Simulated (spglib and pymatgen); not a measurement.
MnNiGe: a form to analyse

```
CELL_PARAMETERS angstrom
      4.03652     0.00000     0.00000
     -2.01826     3.49573     0.00000
      0.00000     0.00000     5.39041
ATOMIC_POSITIONS crystal
  Mn 0.00000 0.00000 0.50000
  Mn 0.00000 0.00000 0.00000
  Ni 0.33333 0.66667 0.75000
  Ni 0.66667 0.33333 0.25000
  Ge 0.66667 0.33333 0.75000
  Ge 0.33333 0.66667 0.25000
```

Q: Compute the reciprocal basis b1, b2, b3 (a_i·b_j = 2π δ_ij).

A: rows in 1/Å:
```
1.5566  0.8987  0.0000
0.0000  1.7974  0.0000
0.0000  0.0000  1.1656
```

Zone volume 3.261 Å⁻³.

Q: Reduce the Γ-centred 12×12×8 Monkhorst–Pack mesh by symmetry and time reversal: how many points are left?

A: 95 of 1152.

Q: Give a standard band path and its points in this reciprocal basis.

A: This is not unique; one that fits is the path of Hinuma et al. (seekpath, lattice type hP2): Γ–M, M–K, K–Γ, Γ–A, A–L, L–H, H–A, L–M, H–K.

| point | k1 | k2 | k3 |
|---|---|---|---|
| Γ | 0.0000 | 0.0000 | 0.0000 |
| M | 0.5000 | 0.0000 | 0.0000 |
| K | 0.3333 | 0.3333 | 0.0000 |
| A | 0.0000 | 0.0000 | 0.5000 |
| L | 0.5000 | 0.0000 | 0.5000 |
| H | 0.3333 | 0.3333 | 0.5000 |

Coordinates from mp-21090 of the Materials Project (computed, not measured). Analysis: spglib and pymatgen, 0.01 Å.
